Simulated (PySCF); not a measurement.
Gas-phase reaction: 2 GeH2F2 + H2 ⇌ 2 GeH3 + 4 F

Energies from PySCF (xtb for GFN2), thermal terms from the rigid-rotor harmonic-oscillator model, ideal gas at 1 bar. † marks an energy on the PBE0/def2-TZVP geometry and frequencies; other levels use their own. 6-31G* has spherical d functions here. Open shells (unrestricted): GeH3 (multiplicity 2), F (multiplicity 2, electronic degeneracy 6); the rest are closed-shell singlets. GFN2 has no spin-polarisation term. Spin-orbit splitting is ignored; it lowers the true energy and changes the entropy of F. Ge: all electrons, no relativistic terms. GeH2F2, GeH3: computed as isolated molecules; such fragments, hydroxides, amides, oligomers or adducts are transient or little studied in the gas. The harmonic model lacks anharmonicity and excited electronic states, which grow with temperature; levels with a mode under 35 cm⁻¹ are left out.

ΔH° and ΔS° at 298 K: GFN2-xTB 1866 kJ, 399 J/K; HF/6-31G* 1237 kJ, 420 J/K; PBE/def2-SVP 1908 kJ, 415 J/K; PBE0/def2-TZVP 1812 kJ, 416 J/K; ωB97X-V/def2-TZVP† 1878 kJ, 416 J/K.

**Question.** With the heat capacities included, give log10 K (1 bar) at 500, 800, 1000, 1200, 1800 K from GFN2-xTB, HF/6-31G*, PBE/def2-SVP, PBE0/def2-TZVP, ωB97X-V/def2-TZVP†.

**Answer.** 
```json
[
 {"T (K)": "500", "GFN2-xTB": "-174.1", "HF/6-31G*": "-107.2", "PBE/def2-SVP": "-177.6", "PBE0/def2-TZVP": "-167.5", "ωB97X-V/def2-TZVP†": "-174.4"},
 {"T (K)": "800", "GFN2-xTB": "-101.1", "HF/6-31G*": "-58.7", "PBE/def2-SVP": "-102.8", "PBE0/def2-TZVP": "-96.5", "ωB97X-V/def2-TZVP†": "-100.8"},
 {"T (K)": "1000", "GFN2-xTB": "-76.7", "HF/6-31G*": "-42.5", "PBE/def2-SVP": "-77.9", "PBE0/def2-TZVP": "-72.8", "ωB97X-V/def2-TZVP†": "-76.2"},
 {"T (K)": "1200", "GFN2-xTB": "-60.5", "HF/6-31G*": "-31.7", "PBE/def2-SVP": "-61.2", "PBE0/def2-TZVP": "-57.0", "ωB97X-V/def2-TZVP†": "-59.9"},
 {"T (K)": "1800", "GFN2-xTB": "-33.4", "HF/6-31G*": "-13.7", "PBE/def2-SVP": "-33.5", "PBE0/def2-TZVP": "-30.7", "ωB97X-V/def2-TZVP†": "-32.6"}
]
```
